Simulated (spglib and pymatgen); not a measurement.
Space group I4/mmm (No. 139); a = 4.0149 Å, b = 4.0149 Å, c = 13.3003 Å, α = 90.00°, β = 90.00°, γ = 90.00°

```
atom  site  symmetry       x       y       z
----  ----  --------  ------  ------  ------
Ba      2a     4/mmm  0.0000  0.0000  0.0000
Zn      4d      -4m2  0.0000  0.5000  0.2500
P       4e       4mm  0.0000  0.0000  0.3578
```

Expand the sites to the full conventional cell.

10 atoms, in fractional coordinates:

```csv
atom,x,y,z
Ba,0.0000,0.0000,0.0000
Ba,0.5000,0.5000,0.5000
Zn,0.0000,0.5000,0.2500
Zn,0.0000,0.5000,0.7500
Zn,0.5000,0.0000,0.2500
Zn,0.5000,0.0000,0.7500
P,0.0000,0.0000,0.3578
P,0.0000,0.0000,0.6422
P,0.5000,0.5000,0.1422
P,0.5000,0.5000,0.8578
```

Coordinates from mp-7426 of the Materials Project (computed, not measured). Worked out with spglib and pymatgen to 0.01 Å.
